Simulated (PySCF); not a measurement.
Gas-phase reaction: SiHBr3 + 6 H ⇌ 3 HBr + SiH4

Computed with PySCF and rigid-rotor harmonic-oscillator thermochemistry at 1 bar. The comparison is the NASA 1993 polynomial table, which mixes measured and estimated data. † marks an energy on the PBE0/def2-TZVP geometry and frequencies; other levels use their own. MP2 and CCSD(T) freeze the core. 6-31G* has spherical d functions here. Open shells (unrestricted): H (multiplicity 2); the rest are closed-shell singlets. Br: all electrons, no relativistic terms. MP2 isn't extrapolated to the basis-set limit; its ΔH°(298 K) is -975.6 kJ in def2-SVP and -992.2 kJ in def2-TZVPP. CCSD(T) isn't extrapolated to the basis-set limit; its ΔH°(298 K) is -1074.1 kJ in def2-SVP and -1089.2 kJ in def2-TZVPP. The harmonic model lacks anharmonicity and excited electronic states, which grow with temperature; levels with a mode under 35 cm⁻¹ are left out. Soft modes under 120 cm⁻¹ make the harmonic entropy rough for SiHBr3. The table's entry may be an old estimate for SiHBr3 (not checked at source).

log10 K (1 bar standard state):

```
T (K)  table  CCSD(T)/def2-TZVPP†  HF/6-31G*  HF/def2-TZVP†  MP2/def2-SVP†  PBE/def2-SVP
-----  -----  -------------------  ---------  -------------  -------------  ------------
500    100.1                100.9       69.2           71.5           89.1          95.4
600     81.0                 81.6       55.2           57.1           71.8          77.0
800     56.9                 57.4       37.6           39.0           49.9          53.9
1200    32.5                 32.7       19.5           20.5           27.8          30.4
1800    16.0                 16.1        7.2            7.9           12.8          14.5
```
Ten kJ in ΔG° is worth 1.04 decades in K at 500 K and 0.29 at 1800 K.
